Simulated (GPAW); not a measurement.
# Screening of a field by W2NO2 MXene monolayer

How does W2NO2 MXene monolayer screen a perpendicular field?

Calculated with GPAW 26.7.0; GPAW, PAW setups; layer in a repeated cell with vacuum, relaxation of atoms and in-plane cell, in the first sound run; inputs show where later runs differ.

**1. The starting structure**

The cell holds 5 atoms: 2 O, 2 W and 1 N. Its edges and angles: a = 3.054 Å, b = 3.054 Å, c = 22.757 Å, α = 90.0°, β = 90.0°, γ = 120.0°. Vacuum lies along c.

**2. Relaxing the atoms**

The atoms are relaxed first, since the surface dipole, and with it the work function, follows the positions of the outer layers.

The input, run.py:

```python
import json
import numpy as np
from ase import Atoms
from ase.filters import FrechetCellFilter
from ase.optimize import BFGS
from gpaw import GPAW, PW

slab = Atoms(
    ['O', 'W', 'N', 'W', 'O'],
    positions=[
        [-0.00000, 1.76317, 9.00000],
        [1.52695, 0.88159, 10.17352],
        [0.00000, 0.00000, 11.37851],
        [-0.00000, 1.76317, 12.58350],
        [1.52695, 0.88159, 13.75701]],
    cell=[[3.05391, 0.0, 0.0], [-1.52695, 2.64476, 0.0], [0.0, 0.0, 22.757]],
    pbc=[True, True, True])

slab.calc = GPAW(mode=PW(600), xc='PBE', kpts={'size': (12, 12, 1), 'gamma': True},
                 occupations={'name': 'fermi-dirac', 'width': 0.05}, nbands='160%',
                 convergence={'density': 1e-05}, maxiter=200,
                 symmetry={'tolerance': 1e-3}, txt='slab.txt')
result = {}
# The in-plane cell is free; stress needs a cell that repeats along all three vectors
path = []
opt = BFGS(FrechetCellFilter(slab, mask=[1, 1, 0, 0, 0, 1]), maxstep=0.2)
opt.attach(lambda: path.append((slab.get_potential_energy(), slab.positions.tolist(), slab.get_forces().tolist())))
result['relaxed'] = bool(opt.run(fmax=0.02, steps=45))
result['path'] = path
result['cell'] = slab.cell.tolist()
print('in-plane lattice', slab.cell.cellpar().round(4)[[0, 1, 5]])
energy = slab.get_potential_energy()
fermi = slab.calc.get_fermi_level()
v = slab.calc.get_electrostatic_potential().mean((0, 1)) - fermi
n = slab.calc.get_pseudo_density().mean((0, 1))
L = slab.cell[2, 2]
z = np.arange(len(v)) * L / len(v)
low, high = slab.positions[:, 2].min(), slab.positions[:, 2].max()
below, above = np.interp([low - 6.8, high + 6.8], z, v)
slopes = [np.interp(x, z, np.gradient(v, z)) for x in (low - 6.8, high + 6.8)]
eps = np.array([[slab.calc.get_eigenvalues(k, s) for k in range(len(slab.calc.get_ibz_k_points()))]
                for s in range(slab.calc.get_number_of_spins())]) - fermi
top, bottom = eps[eps < 0].max(), eps[eps > 0].min()
dipole = slab.get_dipole_moment()[2]
print(f'energy {energy:.4f} eV, Fermi level {fermi:.4f} eV, dipole {dipole:.5f} e A')
print(f'potential 6.8 A off the faces, from the Fermi level: lower {below:.4f} eV, upper {above:.4f} eV')
print(f'slope of the potential there: lower {slopes[0]:.5f}, upper {slopes[1]:.5f} eV/A')
print(f'nearest levels on the mesh: {top:.4f} and {bottom:.4f} eV')
print('magnetic moment', round(slab.get_magnetic_moment(), 3))
result.update(energy=energy, fermi=fermi, dipole=dipole, below=below, above=above, slopes=slopes, edges=[top, bottom],
              z=z.tolist(), v=v.tolist(), n=n.tolist(), positions=slab.positions.tolist(),
              forces=slab.get_forces(apply_constraint=False).tolist(), moments=slab.get_magnetic_moments().tolist())
json.dump(result, open('result.json', 'w'))
```

Launch:

```console
$ OMP_NUM_THREADS=1 OPENBLAS_NUM_THREADS=1 python run.py
```

The program printed:

```text
Step          Energy          fmax
BFGS:    0      -45.557236        0.993492
BFGS:    1      -45.590760        0.589405
BFGS:    2      -45.602307        0.325792
BFGS:    3      -45.602363        0.244107
BFGS:    4      -45.595113        0.047962
BFGS:    5      -45.594759        0.045710
BFGS:    6      -45.472323        2.095075
BFGS:    7      -45.536265        1.254606
BFGS:    8      -45.615550        0.710849
BFGS:    9      -45.626622        0.517439
BFGS:   10      -45.626079        0.481341
BFGS:   11      -45.627134        0.414094
BFGS:   12      -45.630269        0.761570
BFGS:   13      -45.668549        2.296905
BFGS:   14      -45.503423        3.882877
BFGS:   15      -45.739110        2.594656
BFGS:   16      -45.829118        1.902963
BFGS:   17      -45.987012        0.342338
BFGS:   18      -45.982923        0.085068
BFGS:   19      -45.988293        0.009610
in-plane lattice [  2.7975   2.7975 119.9999]
energy -45.9755 eV, Fermi level -0.6410 eV, dipole 0.00034 e A
potential 6.8 A off the faces, from the Fermi level: lower 6.9855 eV, upper 6.9844 eV
slope of the potential there: lower 0.00008, upper 0.00052 eV/A
nearest levels on the mesh: -0.0018 and 0.0634 eV
magnetic moment 0.0
```

The job ended after 54 min (1 thread of Arm Neoverse N1, shared host; peak memory 0.86 GiB).

This step gave:

| Quantity | Value |
| --- | --- |
| dipole along the normal | 3.44e-4 e·Å |
| levels nearest the Fermi level on the mesh | -0.001825, 0.06338 eV from the Fermi level |

The electrostatic potential energy of an electron (without an applied field's), less the Fermi level, planar mean oscillates, so the rows of the table below give means over windows of 1.85 Å about each position, cut where the curve ends. Its maxima inside the range that stand out by 2 % of the span (Å: eV): 9.0: -8.94, 10.9: -6.12, 11.9: -6.12, 13.7: -8.94. Its minima: 8.6: -12.5, 9.9: -32.3, 11.4: -15.0, 12.9: -32.3, 14.2: -12.5.

The electrostatic potential energy of an electron (without an applied field's), less the Fermi level, planar mean by z; means over each step:

z (Å), electrostatic potential energy of an electron (without an applied field's), less the Fermi level, planar mean (eV) and a bar from the least value:
```
     0.93        7.0 ##############################
     2.78        7.0 ##############################
     4.63        7.0 ##############################
     6.48        6.9 ##############################
     8.33       -3.1 ##################
    10.18      -18.9 
    12.03      -15.6 ####
    13.88      -11.9 ########
    15.73        6.6 ##############################
    17.58        7.0 ##############################
    19.43        7.0 ##############################
    21.28        7.0 ##############################
```

The pseudo valence density, planar mean oscillates, so the rows of the table below give means over windows of 1.35 Å about each position, cut where the curve ends. Its maxima inside the range that stand out by 2 % of the span (Å: e/Å³): 8.6: 1.09, 9.9: 1.89, 11.5: 0.820, 12.8: 1.89, 14.2: 1.09. Its minima: 9.1: 0.742, 10.8: 0.543, 12.0: 0.543, 13.7: 0.742.

Table of pseudo valence density, planar mean by z; means over each step:

z (Å), pseudo valence density, planar mean (e/Å³) and a bar:
```
     4.73       0.00 
     6.08       0.00 
     7.43       0.08 ##
     8.78       0.86 ####################
    10.13       1.22 #############################
    11.48       0.69 ################
    12.83       1.27 ##############################
    14.18       0.77 ##################
    15.53       0.04 #
    16.88       0.00 
    18.23       0.00
```

The relaxation lowered the energy of the cell by 0.434 eV (energies extrapolated to zero smearing; the optimiser's log prints free energies). The largest force left on a free atom is 0.0096 eV/Å.

**3. The slab's potential**

The work function is the vacuum plateau of the electrostatic potential less the Fermi level; a dipole layer lets the two faces have plateaus of their own.

This step: GPAW, PAW setups; slab in vacuum (GPAW 26.7.0).

The cell differs from the one that the last finished run ended in (c 22.757 → 23.571 Å).

run.py: that of step 2 with these lines changed.

```diff
@@ -3,4 +3,2 @@
 from ase import Atoms
-from ase.filters import FrechetCellFilter
-from ase.optimize import BFGS
 from gpaw import GPAW, PW
@@ -10,23 +8,16 @@
     positions=[
-        [-0.00000, 1.76317, 9.00000],
-        [1.52695, 0.88159, 10.17352],
-        [0.00000, 0.00000, 11.37851],
-        [-0.00000, 1.76317, 12.58350],
-        [1.52695, 0.88159, 13.75701]],
-    cell=[[3.05391, 0.0, 0.0], [-1.52695, 2.64476, 0.0], [0.0, 0.0, 22.757]],
-    pbc=[True, True, True])
+        [0.00000, 1.61512, 9.00000],
+        [1.39873, 0.80756, 10.27719],
+        [0.00000, -0.00000, 11.78557],
+        [0.00000, 1.61512, 13.29396],
+        [1.39873, 0.80756, 14.57114]],
+    cell=[[2.79748, 0.0, 0.0], [-1.39873, 2.42268, 0.0], [0.0, 0.0, 23.5711]],
+    pbc=[True, True, False])
 
-slab.calc = GPAW(mode=PW(600), xc='PBE', kpts={'size': (12, 12, 1), 'gamma': True},
+slab.calc = GPAW(mode=PW(500), xc='PBE', kpts={'size': (12, 12, 1), 'gamma': True},
                  occupations={'name': 'fermi-dirac', 'width': 0.05}, nbands='160%',
                  convergence={'density': 1e-05}, maxiter=200,
+                 poissonsolver={'dipolelayer': 'xy'},
                  symmetry={'tolerance': 1e-3}, txt='slab.txt')
 result = {}
-# The in-plane cell is free; stress needs a cell that repeats along all three vectors
-path = []
-opt = BFGS(FrechetCellFilter(slab, mask=[1, 1, 0, 0, 0, 1]), maxstep=0.2)
-opt.attach(lambda: path.append((slab.get_potential_energy(), slab.positions.tolist(), slab.get_forces().tolist())))
-result['relaxed'] = bool(opt.run(fmax=0.02, steps=45))
-result['path'] = path
-result['cell'] = slab.cell.tolist()
-print('in-plane lattice', slab.cell.cellpar().round(4)[[0, 1, 5]])
 energy = slab.get_potential_energy()
```

The program printed:

```text
energy -44.8592 eV, Fermi level -0.8503 eV, dipole 0.00083 e A
potential 6.8 A off the faces, from the Fermi level: lower 6.9880 eV, upper 6.9694 eV
slope of the potential there: lower -0.00123, upper 0.00123 eV/A
nearest levels on the mesh: -0.0044 and 0.0627 eV
magnetic moment 0.0
```

Wall time 1.9 min (1 thread); peak memory 0.23 GiB.

This step gave:

```
dipole along the normal                    : 8.26e-4 e·Å
levels nearest the Fermi level on the mesh : -0.004362, 0.06268 eV from the Fermi level
upper work function                        : 6.969 eV
lower work function                        : 6.988 eV
```

Table of electrostatic potential energy of an electron (without an applied field's), less the Fermi level, planar mean by z:

```
z (Å)  electrostatic potential energy of an electron (without an applied field's), less the Fermi level, planar mean (eV)
  0.0                                                                                                                6.98
  0.5                                                                                                                6.99
  1.0                                                                                                                6.99
  1.5                                                                                                                6.99
  2.0                                                                                                                6.99
  2.5                                                                                                                6.99
  3.0                                                                                                                6.99
  3.5                                                                                                                6.99
  4.0                                                                                                                6.99
  4.5                                                                                                                6.99
  5.0                                                                                                                6.98
  5.5                                                                                                                6.98
  6.0                                                                                                                6.98
  6.5                                                                                                                6.98
  7.0                                                                                                                6.96
  7.5                                                                                                                6.87
  8.0                                                                                                                6.31
  8.5                                                                                                                2.28
  9.0                                                                                                               -12.2
  9.5                                                                                                               -9.73
 10.0                                                                                                               -26.4
 10.5                                                                                                               -28.3
 11.0                                                                                                               -10.0
 11.5                                                                                                               -8.74
 12.0                                                                                                               -10.7
 12.5                                                                                                               -8.41
 13.0                                                                                                               -25.8
 13.5                                                                                                               -28.8
 14.0                                                                                                               -11.1
 14.5                                                                                                               -12.5
 15.0                                                                                                               0.786
 15.5                                                                                                                6.08
 16.0                                                                                                                6.82
 16.5                                                                                                                6.94
 17.0                                                                                                                6.96
 17.5                                                                                                                6.96
 18.0                                                                                                                6.97
 18.5                                                                                                                6.97
 19.0                                                                                                                6.97
 19.5                                                                                                                6.97
 20.0                                                                                                                6.97
 20.5                                                                                                                6.97
 21.0                                                                                                                6.97
 21.5                                                                                                                6.97
 22.0                                                                                                                6.97
 22.5                                                                                                                6.97
 23.0                                                                                                                6.97
```

The pseudo valence density, planar mean oscillates, so the rows of the table below give means over windows of 1.32 Å about each position, cut where the curve ends. Its maxima inside the range that stand out by 2 % of the span (Å: e/Å³): 9.1: 1.09, 10.4: 1.87, 11.9: 0.814, 13.2: 1.87, 14.5: 1.09. Its minima: 9.6: 0.736, 11.1: 0.531, 12.4: 0.531, 14.0: 0.737.

Table of pseudo valence density, planar mean by z; means over each step:

z (Å), pseudo valence density, planar mean (e/Å³) and a bar:
```
     5.94       0.00 
     7.26       0.01 
     8.58       0.56 #############
     9.90       1.25 ##############################
    11.22       0.75 ##################
    12.54       0.87 #####################
    13.86       1.17 ############################
    15.18       0.42 ##########
    16.50       0.00 
    17.82       0.00
```

Force by atom:

```
atom  x (eV/Å)  y (eV/Å)  z (eV/Å)    size
  O1    0.0000    0.0000    0.0682  0.0682
  W2    0.0000    0.0000   -0.0347  0.0347
  N3    0.0000    0.0000    0.0000  0.0000
  W4    0.0000    0.0000    0.0347  0.0347
  O5    0.0000    0.0000   -0.0682  0.0682
```

The potential is flat to 0.001 eV/Å where it is read, so the vacuum is wide enough.

**4. Field on**

A uniform field along the normal polarises the slab; the atoms stay fixed, so this is the electronic response alone.

run.py: that of step 3 with these lines changed.

```diff
@@ -4,2 +4,3 @@
 from gpaw import GPAW, PW
+from gpaw.external import ConstantElectricField
 
@@ -20,2 +21,3 @@
                  poissonsolver={'dipolelayer': 'xy'},
+                 external=ConstantElectricField(-0.2, [0, 0, 1]),
                  symmetry={'tolerance': 1e-3}, txt='slab.txt')
```

The program printed:

```text
energy -44.8643 eV, Fermi level -0.8509 eV, dipole -0.04969 e A
potential 6.8 A off the faces, from the Fermi level: lower 6.3163 eV, upper 7.6429 eV
slope of the potential there: lower -0.00122, upper 0.00121 eV/A
nearest levels on the mesh: -0.0045 and 0.0626 eV
magnetic moment 0.0
```

Wall time 7.1 min (1 thread); peak memory 0.48 GiB.

This step gave:

- dipole along the normal: -0.04969 e·Å
- levels nearest the Fermi level on the mesh: -0.004454, 0.06259 eV from the Fermi level
- potential below the slab, the applied field's own ramp left out: 6.316 eV from the Fermi level
- potential above the slab, the applied field's own ramp left out: 7.643 eV from the Fermi level

The electrostatic potential energy of an electron (without an applied field's), less the Fermi level, planar mean oscillates, so the rows of the table below give means over windows of 1.89 Å about each position, cut where the curve ends. Its maxima inside the range that stand out by 2 % of the span (Å: eV): 9.4: -9.42, 11.3: -6.29, 12.3: -6.09, 14.1: -8.50. Its minima: 9.1: -13.2, 10.3: -32.6, 11.8: -15.0, 13.3: -32.0, 14.5: -12.1.

The electrostatic potential energy of an electron (without an applied field's), less the Fermi level, planar mean by z; means over each step:

```csv
z (Å),"electrostatic potential energy of an electron (without an applied field's), less the Fermi level, planar mean (eV)"
0.94,6.38
2.83,6.32
4.73,6.31
6.62,6.29
8.51,-1.60
10.40,-19.4
12.29,-13.7
14.18,-13.6
16.07,7.08
17.96,7.64
19.85,7.64
21.74,7.64
```

Force by atom:

```
atom  x (eV/Å)  y (eV/Å)  z (eV/Å)   size
  O1     0.000     0.000     0.118  0.118
  W2     0.000     0.000    -0.081  0.081
  N3     0.000     0.000    -0.008  0.008
  W4     0.000     0.000    -0.011  0.011
  O5     0.000     0.000    -0.017  0.017
```

The dipole is now -0.0497 e Å, against 8.3e-4 in the run without a field.

(Continued in part 2 of 2.)

[Logs are printed without paths, hosts, clocks, repeated set-up lines and the standing remarks that a program may print on its own settings, such as how far it seeks lower states.]

[Hosts, paths, dates, database ids (printed as entryN), source tags and the programs' standing remarks are cut or masked in the printed files.]
